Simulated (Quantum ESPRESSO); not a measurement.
Habitual settings against a tight run: Nb₃Au (P1, 4 atoms in the cell)

Self-consistent single point.

```
CELL_PARAMETERS angstrom
      1.73914    -2.20603     0.00000
      1.73914     2.20603     0.00000
      0.00000     0.00000     9.35246
ATOMIC_POSITIONS crystal
  Nb 0.48323 0.50277 0.75654
  Nb 0.50971 0.50403 0.24847
  Nb 0.99412 0.99404 0.50033
  Au 0.01294 0.99916 0.99466
```

Computed with PBEsol, GBRV 1.5 ultrasoft (PBESOL) pseudopotentials (plane waves; Quantum ESPRESSO).

Base settings: ecutwfc = 40 Ry; ecutrho = 320 Ry; occupations = smearing; smearing = fermi-dirac; degauss = 0.0036749 Ry; potentials = {Nb: nb_pbesol_v1.uspp.F.UPF, Au: au_pbesol_v1.uspp.F.UPF}; K_POINTS = automatic 8 8 3 0 0 0; conv_thr = 1e-11 Ry.

Tight run (finer mesh or higher cutoff; not a proven limit): ecutwfc: 40 Ry → 56 Ry; ecutrho: 320 Ry → 448 Ry; conv_thr: 1e-11 Ry → 7.3e-11 Ry; K_POINTS: automatic 8 8 3 0 0 0 → automatic 11 11 5 0 0 0. It gave Fermi level (on the code's own zero) 17.30 eV; pressure -6.93 GPa; largest force (vector length) 0.660 eV/Å.

Quick runs, as changes from the base:
- A: the base itself
- B: ecutwfc: 40 Ry → 32 Ry; ecutrho: 320 Ry → 256 Ry; K_POINTS: automatic 8 8 3 0 0 0 → automatic 6 6 6 0 0 0
- C: ecutwfc: 40 Ry → 20 Ry; ecutrho: 320 Ry → 160 Ry; K_POINTS: automatic 8 8 3 0 0 0 → automatic 2 2 2 0 0 0
- D: ecutwfc: 40 Ry → 24 Ry; ecutrho: 320 Ry → 192 Ry; conv_thr: 1e-11 Ry → 7.3e-05 Ry; K_POINTS: automatic 8 8 3 0 0 0 → automatic 6 6 6 0 0 0
- E: ecutwfc: 40 Ry → 28 Ry; ecutrho: 320 Ry → 224 Ry; smearing: fermi-dirac → marzari-vanderbilt; degauss: 0.0036749 Ry → 0.0147 Ry; K_POINTS: automatic 8 8 3 0 0 0 → automatic 8 8 8 0 0 0
- F: ecutwfc: 40 Ry → 24 Ry; ecutrho: 320 Ry → 192 Ry; smearing: fermi-dirac → marzari-vanderbilt; degauss: 0.0036749 Ry → 0.0147 Ry; conv_thr: 1e-11 Ry → 7.3e-06 Ry; K_POINTS: automatic 8 8 3 0 0 0 → automatic 3 3 3 1 1 1

Energies are extrapolated to zero smearing width, which holds to low order in the width alone (under cold and Methfessel-Paxton smearing the free energy itself is taken).

Dashes: time of C, F, under 30 s; pressure of D, F, not trusted under this conv_thr with d or f elements.

The count of work is k-points × plane waves × bands × iterations; it is no time. Core times come from one kind of shared machine and are given to one figure; runs under 30 s give none.

The starting cell comes from a database of computed structures (which also holds hypothetical and non-ambient phases and stackings), without a prior relaxation at this level. Its atoms were displaced at random from the sites of space group no. 65. Spin polarisation is off. In the base run, with a pressure of about -7 GPa the cell is away from its equilibrium volume at this level.

```tsv
run	energy less tight (meV/atom)	pressure less tight (GPa)	largest miss in a force vector (eV/Å)	count of work / tight	core time / tight (rough)
A	6.5	-0.14	0.094	0.21	0.3
B	31.6	-0.38	0.018	0.17	0.2
C	-235.3	-17.23	0.995	0.0060	–
D	134.2	–	0.078	0.056	0.08
E	39.4	-2.19	0.077	0.31	0.3
F	468.2	–	0.098	0.0093	–
```

Among the runs at the tight run's level, the energy misses run from 6.5 to 468.2 meV/atom.
